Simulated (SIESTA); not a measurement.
SIESTA 5.4.2, DFT, PBE, numerical atomic orbitals DZP, PseudoDojo PBE standard norm-conserving (rewritten from UPF to PSML): KHgF3 (from the phase in space group 65, mp-7483) (F3KHg), 5 atoms. Basis and mesh were picked for this test and aren't claimed converged.

| Quantity | Value |
|---|---|
| cell | 4.53, 4.53, 4.52 Å; 90, 90, 90.1° |
| task | scf |
| k mesh | 4×4×4 |
| PAO.BasisSize | DZP |
| PAO.EnergyShift | 0.01 Ry |
| MeshCutoff | 300 Ry |
| ElectronicTemperature | 300 K |
| MaxSCFIterations | 200 |
| SCF.DM.Tolerance | 0.0001 |
| Diag.ParallelOverK | true |
| SolutionMethod | diagon (default) |
| Diag.Algorithm | Divide-and-Conquer (default) |
| SCF.H.Tolerance | 0.001 eV (default) |
| k-points | 44 |
| basis orbitals | 67 |
| electrons | 50 |
| real-space mesh | 48×48×48 |

Settings of this run: SCF.Mixer.Method = linear, SCF.Mixer.Weight = 0.25, SCF.Mixer.History = 6, SCF.Mix.First = true, SCF.Mix = Hamiltonian, SCF.Mixer.Restart = 0; 2 ranks.

```
iteration  FreeEng (eV)     dDmax  dHmax (eV)
---------  ------------  --------  ----------
1          -7319.363225  1.277504   44.001475
2          -7362.089543  1.128941    5.757167
3          -7362.507974  0.124908    2.854581
4          -7362.594982  0.056838    1.498920
5          -7362.619732  0.027449    0.818637
6          -7362.628108  0.013609    0.460801
7          -7362.631262  0.006774    0.268297
8          -7362.632551  0.004021    0.181155
9          -7362.633114  0.002710    0.123468
10         -7362.633374  0.001938    0.084019
11         -7362.633498  0.001423    0.057101
12         -7362.633560  0.001055    0.039218
13         -7362.633591  0.000786    0.028020
14         -7362.633606  0.000587    0.020196
15         -7362.633614  0.000439    0.014653
16         -7362.633619  0.000329    0.010682
17         -7362.633621  0.000247    0.007814
18         -7362.633622  0.000185    0.005731
19         -7362.633623  0.000139    0.004210
20         -7362.633623  0.000104    0.003096
21         -7362.633623  0.000078    0.002278
22         -7362.633623  0.000058    0.001678
23         -7362.633623  0.000044    0.001236
24         -7362.633623  0.000033    0.000910
```

It converged after 24 SCF iterations.

Which change of one setting makes this cycle converge in far fewer steps?

One answer among several that fit: SCF.Mixer.Method = Broyden (11 SCF iterations), all else kept. The first change moves the result by: energy equal as printed, pressure under 0.001 GPa. Counts are of single runs.
